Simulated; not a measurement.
Consider CdBr2 (layers cut from the bulk crystal).

The cell holds 6 atoms: 4 Br and 2 Cd. Its edges and angles: a = 3.917 Å, b = 3.917 Å, c = 41.600 Å, α = 90.0°, β = 90.0°, γ = 120.0°. It derives from CdBr2. Regions: layer 1, 3 atoms (2 Br and 1 Cd); layer 2, 3 atoms (2 Br and 1 Cd). Vacuum lies along c.

```xyz
6
Lattice="3.9169 0.0000 0.0000 -1.9585 3.3922 0.0000 0.0000 0.0000 41.6000" Properties=species:S:1:pos:R:3
Br    0.0000    0.0000   16.1915
Cd    0.0000    2.2614   17.7647
Br    1.9585    1.1307   19.3287
Br    0.0000    0.0000   22.2711
Cd    1.9585    1.1307   23.8354
Br    0.0000    2.2614   25.4085
```

The structure was relaxed with PBEsol-D3(BJ). In the band run's own cell and settings the largest force is 0.05 eV/Å. The runs that relaxed it are not among those shown. PAW set soft_2, made with PBE.

Gaps computed with an electronic-structure code without a self-energy: PBEsol 3.07 eV and HSE06 4.42 eV.

**Question.** Estimate the G0W0@PBEsol gap with 6×6×1 mesh, 657 empty bands, screening to 65 eV, default PAW files.

About 4.98 eV: on its mesh the run moves the gap from 3.07 eV by +1.91 eV. Among the scalar-relativistic levels given, HSE06 is nearest (−0.56 eV). Bands and cutoff are finite, so the gap is not at the basis limit. The miss can reach some tenths of an eV and take either sign; the mesh is an error of its own. The mesh in the plane is coarse for a sheet; gap and any exciton binding can still move on denser ones. The many-body steps are scalar-relativistic: spin-orbit coupling is not in them.

Measured cost of this study's runs, whether or not they are used above (CdBr2, 6 atoms, cutoff 420 eV), all on 4 threads of Arm Neoverse V2, shared host:

| run | level | k-mesh | empty bands | screening cutoff | frequencies | wall time |
| --- | --- | --- | --- | --- | --- | --- |
| SCF and bands | PBEsol | 6×6×1 | – | – | – | 11 s |
| G0W0 | PBEsol | 6×6×1 | 657 | 65 eV | contour deformation | 17 min |
| SCF and bands | HSE06 | 3×3×1 | – | – | – | 79 s |

[Paths, hosts, dates, memory and timing lines, banners, echoed tables and standing remarks are left out of the program output.]

[Logs are printed without paths, hosts, clocks, repeated set-up lines and the standing remarks that a program may print on its own settings, such as how far it seeks lower states.]

[Runs of the session that timed out or met a known fault of the program may be left out.]

[Cells called generated may have been cut or substituted from an entry of the Crystallography Open Database or the Materials Project.]

[Hosts, paths, dates, database ids (printed as entryN), source tags and the programs' standing remarks are cut or masked in the printed files.]
